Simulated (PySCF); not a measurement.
Gas-phase reaction: 3 BF(OH)2 + 6 F → 3 BF3.H2O + O3

Energies from PySCF, thermal terms from the rigid-rotor harmonic-oscillator model, ideal gas at 1 bar. † marks an energy on the PBE0/def2-TZVP geometry and frequencies; other levels use their own. MP2 freezes the core. 6-31G* has spherical d functions here. Open shells (unrestricted): F (multiplicity 2); the rest are closed-shell singlets. Spin-orbit splitting is ignored; it lowers the true energy and changes the entropy of F. B3LYP is the form with VWN-RPA correlation. Adducts (BF3.H2O) have no counterpoise correction, and HF, PBE, BLYP, B3LYP and PBE0 lack dispersion. BF(OH)2, BF3.H2O: computed as isolated molecules; such fragments, hydroxides, amides, oligomers or adducts are transient or little studied in the gas. MP2 isn't extrapolated to the basis-set limit. Strong static correlation: O3.

```tsv
level	ΔH°(298 K), kJ
B3LYP/6-31G*	-1420
B3LYP/def2-TZVP†	-1331
HF/def2-TZVP†	-400
MP2/def2-SVP†	…
MP2/def2-TZVPP†	…
PBE/def2-SVP	…
PBE0/def2-QZVP†	-1331
PBE0/def2-SVP†	-1395
PBE0/def2-TZVP	…
ωB97M-V/def2-TZVP†	-1365
```

Task: Fill in the missing entries.

Result: 
- MP2/def2-SVP†, ΔH°(298 K), kJ: -1435
- MP2/def2-TZVPP†, ΔH°(298 K), kJ: -1508
- PBE/def2-SVP, ΔH°(298 K), kJ: -1652
- PBE0/def2-TZVP, ΔH°(298 K), kJ: -1337
